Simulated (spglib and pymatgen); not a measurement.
**Eu2SnS4: a form to analyse**

The cell below is in an arbitrary setting: basis, origin, orientation and order of atoms are not standard.

```
CELL_PARAMETERS angstrom
     10.74238     2.65231     2.21291
      8.86406    11.19422     1.09306
     -3.53163     9.13704     6.19273
ATOMIC_POSITIONS crystal
  Eu 0.39135 0.61276 0.89732
  Eu 0.90163 0.10248 0.89732
  Eu 0.27301 0.35186 0.65822
  Eu 0.66253 0.84158 0.15822
  Eu 0.51211 0.61276 0.39732
  Eu 0.02239 0.10248 0.39732
  Eu 0.15225 0.35186 0.15822
  Eu 0.78329 0.84158 0.65822
  S  0.43937 0.43869 0.55179
  S  0.24709 0.37852 0.37642
  S  0.43228 0.58057 0.17437
  S  0.89133 0.48673 0.50375
  S  0.36241 0.01565 0.50375
  S  0.74236 0.87377 0.38117
  S  0.04979 0.07582 0.67912
  S  0.92755 0.07582 0.17912
  S  0.26419 0.48673 0.00375
  S  0.81223 0.43869 0.05179
  S  0.73527 0.01565 0.00375
  S  0.53556 0.58057 0.67437
  S  0.63908 0.87377 0.88117
  S  0.91045 0.96761 0.55179
  S  0.28331 0.96761 0.05179
  S  0.12485 0.37852 0.87642
  Sn 0.69751 0.08685 0.16809
  Sn 0.25777 0.08685 0.66809
  Sn 0.91687 0.36749 0.88745
  Sn 0.47713 0.36749 0.38745
```

**Question.** Determine the space group and list the independent atoms.

**Answer.** Orthorhombic, point group mmm, Pearson symbol oP28; the primitive cell holds 28 atoms. Sites, in one of the equivalent choices of origin:

Space group Pnma (No. 62); a = 11.284 Å, b = 8.817 Å, c = 7.521 Å, α = β = γ = 90.00°

```
atom  site  symmetry       x       y       z
----  ----  --------  ------  ------  ------
Eu      8d         1  0.3104  0.0051  0.1196
Sn      4c       .m.  0.0301  0.7500  0.1097
S       4c       .m.  0.3016  0.2500  0.3966
S       4c       .m.  0.1889  0.2500  0.9013
S       8d         1  0.0636  0.5145  0.2740
```

Structure: Materials Project mp-632490, relaxed with DFT. By spglib and pymatgen, symprec 0.01 Å.
